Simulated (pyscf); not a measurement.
This saddle point was located with ωB97X-D3(BJ)/def2-SVP in PySCF.

```xyz
6

O     -0.2245    -0.3670    -1.1533
Si     0.3782     0.2189     0.1824
Cl    -0.1060     2.0102     0.9981
H     -1.1122    -0.7561     0.1350
H      1.0771     0.5451    -1.4246
H      1.3834    -0.4167     1.0638
```
Charge 0, spin multiplicity 1.

Surface: singlet, charge 0. Lowest wavenumbers (cm⁻¹): 2012i, 234, 434, 574, 621.

Q: Name the species on either side of this saddle.

A: HO–SiH₂–Cl ⇌ HO–SiH₂–Cl, a concerted two-bond exchange read from left to right: H–O, H–Si broken and H–O, H–Si formed. At CCSD(T)/def2-TZVPP + ΔMP2(QZVPP) it lies +136.3 kcal/mol from the left side and +136.3 kcal/mol from the right (each side as separated species at their lowest minima found). From the product side, HO–SiH•–Cl + H• lies, by one bond made or cut, 39.5 kcal/mol under this saddle at ωB97M-D3(BJ). The same reactants have a lower exit, to HO–SiH•–Cl + H• (no saddle counted: cutting one bond costs +97.9 kcal/mol at ωB97M-D3(BJ), against +137.4 kcal/mol here). This is the saddle that the search found; another between the same sides may lie lower. A restricted solution here is unstable towards spin polarisation, so biradical character is likely and single-reference numbers are less safe. The CCSD(T) − MP2 part came from the unnamed code, without density fitting, on the same reference.
